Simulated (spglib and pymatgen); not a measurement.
The cell below is in an arbitrary setting: basis, origin, orientation and order of atoms are not standard.

```
Ti2(SO4)3
1.0
    0.00000     9.91300     7.51077
   -8.58491     0.00000     0.00000
    4.29245    -7.43475     0.00000
O S Ti
24 6 4
Direct
  0.51549   0.05403   0.34703
  0.36927   0.81850   0.30479
  0.19974   0.89244   0.00092
  0.68201   0.02074   0.10670
  0.88841   0.90428   0.74680
  0.88841   0.61969   0.36960
  0.19974   0.26285   0.09671
  0.30909   0.29747   0.81777
  0.51549   0.27362   0.17328
  0.19974   0.98823   0.72630
  0.82823   0.27094   0.59243
  0.51549   0.44737   0.56662
  0.82823   0.47586   0.97519
  0.99776   0.03151   0.18327
  0.30909   0.39008   0.53318
  0.88841   0.99689   0.46221
  0.30909   0.67467   0.91038
  0.82823   0.65370   0.77027
  0.36927   0.64066   0.50971
  0.68201   0.84699   0.71336
  0.68201   0.24033   0.93295
  0.36927   0.02342   0.68755
  0.99776   0.30613   0.55368
  0.99776   0.40192   0.27906
  0.84911   0.85939   0.85323
  0.34839   0.85970   0.14030
  0.84911   0.14821   0.42850
  0.34839   0.14615   0.85148
  0.84911   0.43466   0.13968
  0.34839   0.43497   0.42675
  0.53231   0.93622   0.71807
  0.15326   0.35019   0.54601
  0.04424   0.94418   0.73398
  0.66519   0.35814   0.56191
```

Task: Determine the space group and list the independent atoms.

Result: Trigonal, point group -3, Pearson symbol hR34; the primitive cell holds 34 atoms. Sites, in one of the equivalent choices of origin:

Space group R-3, hexagonal axes (No. 148); a = b = 8.585 Å, c = 22.532 Å, α = β = 90.00°, γ = 120.00°

```tsv
atom	site	symmetry	x	y	z
Ti	6c	3.	0.0000	0.0000	0.1445
Ti	6c	3.	0.0000	0.0000	0.3515
S	18f	1	0.2880	0.0008	0.2501
O	18f	1	0.0153	0.2043	0.1944
O	18f	1	0.2150	0.0596	0.2997
O	18f	1	0.1869	0.1959	0.0902
O	18f	1	0.1566	0.2206	0.4034
```

Coordinates from mp-768516 of the Materials Project (computed, not measured). By spglib and pymatgen, symprec 0.01 Å.
